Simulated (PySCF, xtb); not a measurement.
Zn(SMe)(SiH3) (CH6SSiZn), SMILES C[S][Zn][SiH3].

GFN2-xTB in xtb 6.7.1 at its own geometry gives an orbital gap of 3.17 eV and a dipole moment of 3.86 D.

Geometry optimised at ωB97X-D3(BJ)/def2-SVP. The structure was generated by enumeration; whether it is a known compound was not checked. Other conformers were not sampled.

Task: What does PBE/def2-TZVP (PySCF) give? (An estimate is asked for; the answer gives what the named calculation found.)

Result: gap 3.54 eV (levels -5.52 and -1.98 eV), dipole 1.31 D.
